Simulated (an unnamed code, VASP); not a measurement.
# NiO: VASP beside the unnamed code, part 2 of 3

Wanted: the spread between two codes on one cell, functional and k mesh. The cell is taken from a series of VASP runs on this material, whose earlier steps may have relaxed, scaled or displaced it; both programs get it as it stands.

VASP 6.6.1 and the unnamed code.

So far: The structure; the unnamed code: zone-centre phonons, PBEsol, DFT+U.

## (3) VASP: zone-centre phonons, PBEsol, DFT+U

Level of this step: PBEsol, DFT+U (Ni d 6.2 eV), spin-polarised from a ferromagnetic start (one magnetic atom a cell); plane waves and PAW (Ni, O) (VASP).

The same cell, functional, mesh and smearing now go to VASP, with its own data sets and cutoff.

Lines of VASP's logs that name or quote its potential files are left out.

Contents of INCAR:

```
SYSTEM = NiO
PREC = Accurate
ENCUT = 520
EDIFF = 1E-08
NELM = 100
ISMEAR = 0
SIGMA = 0.03
LREAL = .FALSE.
ALGO = Normal
GGA = PS
NBANDS = 15
ISPIN = 2
MAGMOM = 1 0
LDAU = .TRUE.
LDAUTYPE = 2
LDAUL = 2 -1
LDAUU = 6.2 0
LDAUJ = 0 0
LDAUPRINT = 1
LASPH = .TRUE.
LMAXMIX = 4
LORBIT = 11
LWAVE = .FALSE.
LCHARG = .FALSE.
KPAR = 2
IBRION = 6
NFREE = 2
POTIM = 0.015
NSW = 1
ISIF = 2
```

Contents of POSCAR:

```
NiO
1.0
    0.0000000000      2.0611530927      2.0611530927
    2.0611530927      0.0000000000      2.0611530927
    2.0611530927      2.0611530927      0.0000000000
Ni O
1 1
Direct
    0.0000000000      0.0000000000      0.0000000000
    0.5000000000      0.5000000000      0.5000000000
```

Contents of KPOINTS:

```
Automatic mesh
0
Gamma
8 8 8
0 0 0
```

Potentials, in the order of the species: Ni and O (PBE family, release 64).

On the command line:

```
$ mpirun -np 2 vasp_std
```

Numbers of over 12 decimals in the logs are rounded to 6 here.

What it wrote:

```text
[banner, memory and clock lines left out]
running    2 mpi-ranks, on    1 nodes
 distrk:  each k-point on    1 cores,    2 groups
 distr:  one band on    1 cores,    1 groups

 POSCAR found type information on POSCAR NiO
 POSCAR found :  2 types and       2 ions
|                                                                             |
|               ----> ADVICE to this user running VASP <----                  |
|                                                                             |
|     You enforced a specific xc type in the INCAR file but a different       |
|     [... a line on the potential file left out ...]
|     I HOPE YOU KNOW WHAT YOU ARE DOING!                                     |
|                                                                             |

 LDA part: xc-table for (Slater+PW92), standard interpolation
 POSCAR, INCAR and KPOINTS ok, starting setup
 FFT: planning ... GRIDC
 FFT: planning ... GRID_SOFT
 FFT: planning ... GRID
 WAVECAR not read
 entering main loop
       N       E                     dE             d eps       ncg     rms          rms(c)
DAV:   1     0.789435756045E+02    0.78944E+02   -0.75844E+03  1852   0.134E+03
DAV:   2    -0.572341779376E+01   -0.84667E+02   -0.75013E+02  1971   0.257E+02
DAV:   3    -0.100158549228E+02   -0.42924E+01   -0.41543E+01  1992   0.636E+01
DAV:   4    -0.100489296015E+02   -0.33075E-01   -0.33069E-01  2084   0.552E+00
DAV:   5    -0.100494725896E+02   -0.54299E-03   -0.54299E-03  2099   0.713E-01    0.172E+01
DAV:   6    -0.105954348118E+02   -0.54596E+00   -0.14131E+01  1911   0.793E+01    0.193E+01
DAV:   7    -0.107271878349E+02   -0.13175E+00   -0.11264E+00  1932   0.258E+01    0.101E+01
DAV:   8    -0.109074458927E+02   -0.18026E+00   -0.16612E-01  2054   0.518E+00    0.603E+00
DAV:   9    -0.109876999183E+02   -0.80254E-01   -0.60223E-02  2129   0.858E+00    0.550E-01
DAV:  10    -0.109931974174E+02   -0.54975E-02   -0.27095E-02  2071   0.222E+00    0.487E-01
DAV:  11    -0.109931064640E+02    0.90953E-04   -0.20814E-03  2138   0.110E+00    0.148E-01
DAV:  12    -0.109935461760E+02   -0.43971E-03   -0.30181E-04  1931   0.567E-01    0.494E-02
DAV:  13    -0.109936000392E+02   -0.53863E-04   -0.99986E-05  2362   0.200E-01    0.175E-02
DAV:  14    -0.109936052147E+02   -0.51755E-05   -0.22737E-05  2167   0.545E-02    0.490E-03
DAV:  15    -0.109936053160E+02   -0.10129E-06   -0.98827E-07  2060   0.148E-02    0.253E-03
DAV:  16    -0.109936053257E+02   -0.97032E-08   -0.66946E-08  1968   0.258E-03
   1 F= -.10993605E+02 E0= -.10993605E+02  d E =-.189683E-28  mag=     2.0000
[...]
2 F= -.10992907E+02 E0= -.10992907E+02  d E =-.239680E-28  mag=     2.0000
[...]
3 F= -.10992907E+02 E0= -.10992907E+02  d E =-.239590E-28  mag=     2.0000
[...]
4 F= -.10992905E+02 E0= -.10992905E+02  d E =-.239968E-28  mag=     2.0000
 Finite differences progress:
  Degree of freedom:   2/  2
  Displacement:        1/  2
  Total:               3/  4
 bond charge predicted
       N       E                     dE             d eps       ncg     rms          rms(c)
DAV:   1    -0.109894498529E+02    0.34549E-02   -0.36637E+00  3540   0.146E+01    0.302E-01
DAV:   2    -0.109932215829E+02   -0.37717E-02   -0.44238E-02  3946   0.196E+00    0.174E-01
DAV:   3    -0.109929250293E+02    0.29655E-03   -0.61930E-04  4363   0.327E-01    0.144E-01
DAV:   4    -0.109929022258E+02    0.22804E-04   -0.19153E-04  4310   0.165E-01    0.343E-02
DAV:   5    -0.109929058804E+02   -0.36546E-05   -0.33485E-05  3960   0.578E-02    0.170E-02
DAV:   6    -0.109929051065E+02    0.77388E-06   -0.15505E-06  4676   0.317E-02    0.970E-03
DAV:   7    -0.109929047299E+02    0.37660E-06   -0.97273E-07  4024   0.125E-02    0.291E-03
DAV:   8    -0.109929047505E+02   -0.20595E-07   -0.34236E-07  4153   0.761E-03    0.955E-04
DAV:   9    -0.109929047343E+02    0.16254E-07   -0.16520E-08  3196   0.140E-03    0.553E-04
DAV:  10    -0.109929047303E+02    0.39856E-08   -0.21443E-09  2127   0.540E-04
   5 F= -.10992905E+02 E0= -.10992905E+02  d E =-.239297E-28  mag=     2.0000
 Finite differences progress:
  Degree of freedom:   2/  2
  Displacement:        2/  2
  Total:               4/  4
```

OUTCAR, selected parts (step 3):

```text
ion  position               nearest neighbor table
   1  0.000  0.000  0.000-   2 2.06   2 2.06   2 2.06   2 2.06   2 2.06   2 2.06
   2  0.500  0.500  0.500-   1 2.06   1 2.06   1 2.06   1 2.06   1 2.06   1 2.06

  LATTYP: Found a face centered cubic cell.
 ALAT       =     4.1223061854

 Subroutine GETGRP returns: Found 48 space group operations
 (whereof 48 operations were pure point group operations)

The static configuration has the point symmetry O_h .

 Found     29 irreducible k-points:

   k-points           NKPTS =     29   k-points in BZ     NKDIM =     29   number of bands    NBANDS=     15

   dimension x,y,z NGX =    24 NGY =   24 NGZ =   24
   dimension x,y,z NGXF=    48 NGYF=   48 NGZF=   48

   ENCUT  =  520.0 eV  38.22 Ry    6.18 a.u.   5.42  5.42  5.42*2*pi/ulx,y,z

   NELECT =      16.0000    total number of electrons

 k-points in reciprocal lattice and weights: Automatic mesh
   0.00000000  0.00000000  0.00000000       0.002
   0.12500000  0.00000000  0.00000000       0.016
   0.25000000  0.00000000  0.00000000       0.016
   0.37500000  0.00000000  0.00000000       0.016
   0.50000000  0.00000000  0.00000000       0.008
   0.12500000  0.12500000  0.00000000       0.012
   0.25000000  0.12500000  0.00000000       0.047
   0.37500000  0.12500000  0.00000000       0.047
   0.50000000  0.12500000  0.00000000       0.047
[...]
-0.37500000  0.50000000  0.12500000       0.023
  -0.25000000  0.50000000  0.25000000       0.012

atom =   1  type =  1  l = 2

 onsite density matrix

spin component  1

  0.9849  0.0000 -0.0000 -0.0000 -0.0000
  0.0000  0.9849  0.0000 -0.0000  0.0000
 -0.0000  0.0000  1.0460  0.0000 -0.0000
 -0.0000 -0.0000  0.0000  0.9849  0.0000
 -0.0000  0.0000 -0.0000  0.0000  1.0460

spin component  2

  0.9832  0.0000  0.0000 -0.0000  0.0000
  0.0000  0.9832  0.0000 -0.0000  0.0000
  0.0000  0.0000  0.1543 -0.0000 -0.0001
 -0.0000 -0.0000 -0.0000  0.9832 -0.0000
  0.0000  0.0000 -0.0001 -0.0000  0.1544

 occupancies and eigenvectors

  o =  0.1543  v =  0.0000  0.0000  0.0000  0.0000  0.0000  0.0000  0.0000 -0.8660 -0.0000 -0.5000      0.0000  0.0000  0.0000  0.0000  0.0000  0.0000  0.0000  0.0000  0.0000  0.0000
  o =  0.1544  v =  0.0000  0.0000  0.0000  0.0000  0.0000  0.0000  0.0000 -0.5000  0.0000  0.8660      0.0000  0.0000  0.0000  0.0000  0.0000  0.0000  0.0000  0.0000  0.0000  0.0000
  o =  0.9832  v =  0.0000  0.0000  0.0000  0.0000  0.0000  0.0000  1.0000  0.0000 -0.0000  0.0000      0.0000  0.0000  0.0000  0.0000  0.0000  0.0000  0.0000  0.0000  0.0000  0.0000
  o =  0.9832  v =  0.0000  0.0000  0.0000  0.0000  0.0000  0.0000  0.0000 -0.0000  1.0000  0.0000      0.0000  0.0000  0.0000  0.0000  0.0000  0.0000  0.0000  0.0000  0.0000  0.0000
  o =  0.9832  v =  0.0000  0.0000  0.0000  0.0000  0.0000  1.0000  0.0000  0.0000  0.0000  0.0000      0.0000  0.0000  0.0000  0.0000  0.0000  0.0000  0.0000  0.0000  0.0000  0.0000
  o =  0.9849  v =  0.0000  1.0000 -0.0000 -0.0000 -0.0000  0.0000  0.0000  0.0000  0.0000  0.0000      0.0000  0.0000  0.0000  0.0000  0.0000  0.0000  0.0000  0.0000  0.0000  0.0000
  o =  0.9849  v =  0.0000 -0.0000 -0.0000 -1.0000  0.0000  0.0000  0.0000  0.0000  0.0000  0.0000      0.0000  0.0000  0.0000  0.0000  0.0000  0.0000  0.0000  0.0000  0.0000  0.0000
  o =  0.9849  v =  1.0000  0.0000  0.0000  0.0000  0.0000  0.0000  0.0000  0.0000  0.0000  0.0000      0.0000  0.0000  0.0000  0.0000  0.0000  0.0000  0.0000  0.0000  0.0000  0.0000
  o =  1.0460  v =  0.0000 -0.0000 -0.8660 -0.0000 -0.5000  0.0000  0.0000  0.0000  0.0000  0.0000      0.0000  0.0000  0.0000  0.0000  0.0000  0.0000  0.0000  0.0000  0.0000  0.0000
  o =  1.0461  v =  0.0000  0.0000  0.5000 -0.0000 -0.8660  0.0000  0.0000  0.0000  0.0000  0.0000      0.0000  0.0000  0.0000  0.0000  0.0000  0.0000  0.0000  0.0000  0.0000  0.0000

 average (electrostatic) potential at core
       1 -83.6943       2 -67.1380

 E-fermi :   7.4510

 spin component 1
 k-point     1 :       0.0000    0.0000    0.0000
  band No.  band energies     occupation
    ...
      5       2.1657      1.00000
      6       2.1672      1.00000
      7       5.5914      1.00000
      8       5.5915      1.00000
      9       5.5921      1.00000
     10      10.1144      0.00000
     11      25.1538      0.00000
     12      25.1539      0.00000
     13      25.1539      0.00000
     14      26.1188      0.00000
    ...

 k-point     2 :       0.1250    0.0000    0.0000
  band No.  band energies     occupation
    ...
      5       2.2182      1.00000
      6       2.2193      1.00000
      7       4.8110      1.00000
      8       5.8933      1.00000
      9       5.8939      1.00000
     10      11.1659      0.00000
     11      22.3681      0.00000
     12      25.0957      0.00000
     13      25.0959      0.00000
     14      28.4063      0.00000
    ...

 k-point     3 :       0.2500    0.0000    0.0000
  band No.  band energies     occupation
    ...
      5       2.4178      1.00000
      6       2.4184      1.00000
      7       4.0955      1.00000
      8       6.5068      1.00000
      9       6.5071      1.00000
     10      12.8649      0.00000
     11      19.9385      0.00000
     12      24.0907      0.00000
     13      24.0914      0.00000
     14      28.5439      0.00000
    ...

 k-point     4 :       0.3750    0.0000    0.0000
  band No.  band energies     occupation
    ...
      5       2.6526      1.00000
      6       2.6529      1.00000
      7       4.0605      1.00000
      8       7.0262      1.00000
      9       7.0263      1.00000
     10      13.8018      0.00000
     11      18.7878      0.00000
     12      22.8381      0.00000
     13      22.8394      0.00000
     14      28.3735      0.00000
    ...

 k-point     5 :       0.5000    0.0000    0.0000
  band No.  band energies     occupation
    ...
      5       2.7550      1.00000
      6       2.7552      1.00000
      7       4.1300      1.00000
      8       7.2244      1.00000
      9       7.2247      1.00000
     10      13.9015      0.00000
     11      18.6569      0.00000
     12      22.3477      0.00000
     13      22.3493      0.00000
     14      28.3988      0.00000
    ...

 k-point     6 :       0.1250    0.1250    0.0000
  band No.  band energies     occupation
    ...
      5       2.1533      1.00000
      6       2.1554      1.00000
      7       5.2071      1.00000
      8       5.5771      1.00000
      9       5.5786      1.00000
     10      11.5447      0.00000
     11      22.3336      0.00000
     12      24.7893      0.00000
     13      24.7894      0.00000
     14      25.8376      0.00000
    ...

  Total        0.0129844     -0.0001221     -0.0001221      0.0000000      0.0000000      0.0000000
  in kB        1.1878809     -0.0111659     -0.0111659      0.0000000      0.0000000      0.0000000
  external PRESSURE =       0.3885164 kB  Pullay stress =       0.0000000 kB

  energy-cutoff  :      520.00
  volume of cell :       17.51
      direct lattice vectors                 reciprocal lattice vectors
     0.000000000  2.061153093  2.061153093    -0.242582660  0.242582660  0.242582660
     2.061153093  0.000000000  2.061153093     0.242582660 -0.242582660  0.242582660
     2.061153093  2.061153093  0.000000000     0.242582660  0.242582660 -0.242582660

 POSITION                                       TOTAL-FORCE (eV/Angst)
 -----------------------------------------------------------------------------------
      0.00000      0.00000      0.00000        -0.084019      0.000000      0.000000
      2.04615      2.06115      2.06115         0.084019      0.000000      0.000000
 -----------------------------------------------------------------------------------
    total drift:                               -0.000048     -0.000000     -0.000000

  FREE ENERGIE OF THE ION-ELECTRON SYSTEM (eV)
  ---------------------------------------------------
  free  energy   TOTEN  =       -10.9929047303 eV

  energy  without entropy=      -10.9929047303  energy(sigma->0) =      -10.99290473

 Eigenvectors and eigenvalues of the dynamical matrix
 ----------------------------------------------------

   1 f  =   10.431701 THz    65.544310 2PiTHz  347.964088 cm-1    43.142029 meV
             X         Y         Z           dx          dy          dz
      0.000000  0.000000  0.000000     0.462584    0.000000   -0.000000
      2.061153  2.061153  2.061153    -0.886575    0.000000   -0.000000

   2 f  =   10.431701 THz    65.544310 2PiTHz  347.964088 cm-1    43.142029 meV
             X         Y         Z           dx          dy          dz
      0.000000  0.000000  0.000000     0.000000    0.000000   -0.462584
      2.061153  2.061153  2.061153     0.000000    0.000000    0.886575

   3 f  =   10.431701 THz    65.544310 2PiTHz  347.964088 cm-1    43.142029 meV
             X         Y         Z           dx          dy          dz
      0.000000  0.000000  0.000000     0.000000   -0.462584   -0.000000
      2.061153  2.061153  2.061153     0.000000    0.886575   -0.000000

   4 f/i=    0.002982 THz     0.018735 2PiTHz    0.099462 cm-1     0.012332 meV
             X         Y         Z           dx          dy          dz
      0.000000  0.000000  0.000000    -0.882641    0.081048   -0.019792
      2.061153  2.061153  2.061153    -0.460532    0.042288   -0.010327

   5 f/i=    0.002982 THz     0.018735 2PiTHz    0.099462 cm-1     0.012332 meV
             X         Y         Z           dx          dy          dz
      0.000000  0.000000  0.000000    -0.075238   -0.682375    0.560998
      2.061153  2.061153  2.061153    -0.039257   -0.356040    0.292709

   6 f/i=    0.002982 THz     0.018735 2PiTHz    0.099462 cm-1     0.012332 meV
             X         Y         Z           dx          dy          dz
      0.000000  0.000000  0.000000     0.036051    0.560188    0.686225
      2.061153  2.061153  2.061153     0.018810    0.292287    0.358049

 ELASTIC MODULI CONTR FROM IONIC RELAXATION (kBar)
 Direction    XX          YY          ZZ          XY          YZ          ZX
 --------------------------------------------------------------------------------
 XX           0.0000      0.0000      0.0000      0.0000      0.0000      0.0000
 YY           0.0000      0.0000      0.0000      0.0000      0.0000      0.0000
 ZZ           0.0000      0.0000      0.0000      0.0000      0.0000      0.0000
 XY           0.0000      0.0000      0.0000      0.0000      0.0000      0.0000
 YZ           0.0000      0.0000      0.0000      0.0000      0.0000      0.0000
 ZX           0.0000      0.0000      0.0000      0.0000      0.0000      0.0000
 --------------------------------------------------------------------------------

 total charge
# of ion       s       p       d       tot
------------------------------------------
    1        0.361   0.464   8.274   9.099
    2        1.541   3.481   0.000   5.022
--------------------------------------------------
tot          1.902   3.945   8.274  14.121

 magnetization (x)
# of ion       s       p       d       tot
------------------------------------------
    1        0.011   0.014   1.785   1.810
    2        0.019   0.167   0.000   0.187
--------------------------------------------------
tot          0.030   0.182   1.785   1.997

[... 6 further parts left out ...]
```

CONTCAR:

```
NiO
   1.00000000000000
     0.0000000000000000    2.0611530927000001    2.0611530927000001
     2.0611530927000001    0.0000000000000000    2.0611530927000001
     2.0611530927000001    2.0611530927000001    0.0000000000000000
  Ni              O
     1     1
Direct
     0.0000000000000000    0.0000000000000000    0.0000000000000000
     0.5036387399007686    0.4963612600992314    0.4963612600992314
```

## (4) Side by side

Known differences besides the potentials themselves: U acts on the PAW sphere in VASP and on atomic orbitals in the unnamed code, so only states and trends compare; the data sets hold 24 valence electrons in the unnamed code (default PAW (the set named soft_2) files) and 16 in VASP; the cutoff is 420 eV in the unnamed code and 520 eV in VASP; the unnamed code makes its cores anew for this functional, VASP keeps those of its PBE data sets; VASP uses finite displacements, the unnamed code perturbation theory. Total energies have different zeros and are not compared.

The two programs side by side:

| quantity | unnamed code | VASP | difference |
| --- | --- | --- | --- |
| optical mode 1 to 3 (cm⁻¹) | 372.8 | 348.0 | +7.13 % |

Modes are paired by rising frequency and degeneracy, not by their patterns, so a pair may still set unlike modes beside each other.

[end of part 2 of 3]

[Lines on the potential files, build, host, timing and source positions are cut from VASP's logs without a mark.]

[Logs are printed without paths, hosts, clocks, repeated set-up lines and the standing remarks that a program may print on its own settings, such as how far it seeks lower states.]

[Hosts, paths, dates, database ids (printed as entryN), source tags and the programs' standing remarks are cut or masked in the printed files.]
